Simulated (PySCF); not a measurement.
Gas-phase reaction: TiCl₄ + N + 3 HF → TiCl₄.NH₃ + 3 F

Method: PySCF energies (xtb for GFN2) plus ideal-gas RRHO corrections (1 bar). † marks an energy on the PBE0/def2-TZVP geometry and frequencies; other levels use their own. MP2 freezes the core. 6-31G* has spherical d functions here. Open shells (unrestricted): N (multiplicity 4), F (multiplicity 2, electronic degeneracy 6); the rest are closed-shell singlets. GFN2 has no spin-polarisation term. Spin-orbit splitting is ignored; it lowers the true energy and changes the entropy of F. Adducts (TiCl₄.NH₃) have no counterpoise correction, and HF, PBE, BLYP, B3LYP and PBE0 lack dispersion. TiCl₄.NH₃: computed as isolated molecules; such fragments, hydroxides, amides, oligomers or adducts are transient or little studied in the gas. MP2 isn't extrapolated to the basis-set limit; its ΔH°(298 K) is 453.1 kJ in def2-SVP and 527.6 kJ in def2-TZVPP. The harmonic model lacks anharmonicity and excited electronic states, which grow with temperature; levels with a mode under 35 cm⁻¹ are left out. Soft modes under 120 cm⁻¹ make the harmonic entropy rough for TiCl₄, TiCl₄.NH₃.

ΔH° and ΔS° at 298 K: GFN2-xTB -131 kJ, -130 J/K; HF/6-31G* 228 kJ, -140 J/K; MP2/def2-SVP† 453 kJ, -134 J/K; PBE0/def2-SVP† 366 kJ, -134 J/K.

Problem. With the heat capacities included, give log10 K (1 bar) at 500, 800, 1200, 2000, 2500 K from GFN2-xTB, HF/6-31G*, MP2/def2-SVP†, PBE0/def2-SVP†.

Solution. 
| T (K) | GFN2-xTB | HF/6-31G* | MP2/def2-SVP† | PBE0/def2-SVP† |
|---|---|---|---|---|
| 500 | 6.9 | -31.2 | -54.3 | -45.2 |
| 800 | 1.9 | -22.2 | -36.5 | -30.8 |
| 1200 | -0.8 | -17.1 | -26.5 | -22.7 |
| 2000 | -2.6 | -12.8 | -18.3 | -16.0 |
| 2500 | -3.1 | -11.4 | -15.7 | -13.8 |
